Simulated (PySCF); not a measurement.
Gas-phase reaction: GaH3 + 2 GaCl3 → 3 H + 3 GaCl2

Method: PySCF energies plus ideal-gas RRHO corrections (1 bar). † marks an energy on the PBE0/def2-TZVP geometry and frequencies; other levels use their own. MP2 freezes the core. 6-31G* has spherical d functions here. Open shells (unrestricted): H (multiplicity 2), GaCl2 (multiplicity 2); the rest are closed-shell singlets. B3LYP is the form with VWN-RPA correlation. Ga: all electrons, no relativistic terms. GaH3, GaCl2: computed as isolated molecules; such fragments, hydroxides, amides, oligomers or adducts are transient or little studied in the gas. MP2 isn't extrapolated to the basis-set limit; its ΔH°(298 K) is 903.9 kJ in def2-SVP and 923.8 kJ in def2-TZVPP. The harmonic model lacks anharmonicity and excited electronic states, which grow with temperature; levels with a mode under 35 cm⁻¹ are left out. Soft modes under 120 cm⁻¹ make the harmonic entropy rough for GaCl2.

ΔH° and ΔS° at 298 K: B3LYP/def2-TZVP† 891 kJ, 382 J/K; HF/6-31G* 687 kJ, 382 J/K; MP2/def2-SVP† 904 kJ, 382 J/K; MP2/def2-TZVPP† 924 kJ, 382 J/K; LDA/def2-TZVP† 983 kJ, 382 J/K.

With the heat capacities included, give log10 K (1 bar) at 600, 1400, 1600, 1800, 2500 K from B3LYP/def2-TZVP†, HF/6-31G*, MP2/def2-SVP†, MP2/def2-TZVPP†, LDA/def2-TZVP†.


```tsv
T (K)	B3LYP/def2-TZVP†	HF/6-31G*	MP2/def2-SVP†	MP2/def2-TZVPP†	LDA/def2-TZVP†
600	-57.3	-39.5	-58.5	-60.2	-65.3
1400	-12.6	-4.9	-13.1	-13.8	-16.0
1600	-8.4	-1.7	-8.8	-9.5	-11.4
1800	-5.1	0.8	-5.5	-6.1	-7.8
2500	2.1	6.5	1.9	1.4	0.2
```
